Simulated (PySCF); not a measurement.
Gas-phase reaction: Ge2O2 + 2 Cl ⇌ GeO2 + GeCl2

Method: PySCF energies plus ideal-gas RRHO corrections (1 bar). † marks an energy on the PBE0/def2-TZVP geometry and frequencies; other levels use their own. MP2 and CCSD(T) freeze the core. 6-31G* has spherical d functions here. Open shells (unrestricted): Cl (multiplicity 2, electronic degeneracy 6); the rest are closed-shell singlets. Spin-orbit splitting is ignored; it lowers the true energy and changes the entropy of Cl. B3LYP is the form with VWN-RPA correlation. Ge: all electrons, no relativistic terms. Ge2O2, GeO2: computed as isolated molecules; such fragments, hydroxides, amides, oligomers or adducts are transient or little studied in the gas. MP2 isn't extrapolated to the basis-set limit; its ΔH°(298 K) is -206.1 kJ in def2-SVP and -250.1 kJ in def2-TZVPP. CCSD(T) isn't extrapolated to the basis-set limit; its ΔH°(298 K) is -168.9 kJ in def2-SVP and -200.0 kJ in def2-TZVPP. The harmonic model lacks anharmonicity and excited electronic states, which grow with temperature; levels with a mode under 35 cm⁻¹ are left out. Warning, large T1 diagnostic: GeO2 (CCSD(T)/def2-TZVPP†).

| level | ΔE electronic, kJ | ΔH°(298 K), kJ | ΔS°(298 K), J/K | ΔG°(2000 K), kJ |
|---|---|---|---|---|
| B3LYP/6-31G* | -183 | -183 | -93 | 15 |
| CCSD(T)/def2-TZVPP† | -201 | -200 | -94 | 0 |
| HF/6-31G* | 20 | 20 | -91 | 212 |
| M06-2X/def2-TZVP† | -194 | -193 | -94 | 7 |
| MP2/def2-SVP† | -207 | -206 | -94 | -6 |
| MP2/def2-TZVPP† | -251 | -250 | -94 | -50 |
| PBE/def2-TZVP† | -279 | -278 | -94 | -78 |
| PBE0/def2-TZVP | -225 | -225 | -94 | -25 |
| LDA/def2-TZVP† | -321 | -321 | -94 | -121 |
ΔH° is lowest at LDA/def2-TZVP† and highest at HF/6-31G*. No reference value is set beside these.
